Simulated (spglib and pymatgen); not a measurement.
Space group Pm-3m (No. 221); a = b = c = 5.756 Å, α = β = γ = 90.00°

```tsv
atom	site	symmetry	x	y	z
Ca	3d	4/mm.m	0.0000	0.0000	0.5000
As	1a	m-3m	0.0000	0.0000	0.0000
Cl	3c	4/mm.m	0.0000	0.5000	0.5000
```

### Question
Expand the sites to the full conventional cell.

### Answer
7 atoms, in fractional coordinates:

```
atom       x       y       z
----  ------  ------  ------
Ca    0.0000  0.0000  0.5000
Ca    0.0000  0.5000  0.0000
Ca    0.5000  0.0000  0.0000
As    0.0000  0.0000  0.0000
Cl    0.0000  0.5000  0.5000
Cl    0.5000  0.0000  0.5000
Cl    0.5000  0.5000  0.0000
```

Coordinates from mp-28069 of the Materials Project (computed, not measured). By spglib and pymatgen, symprec 0.01 Å.
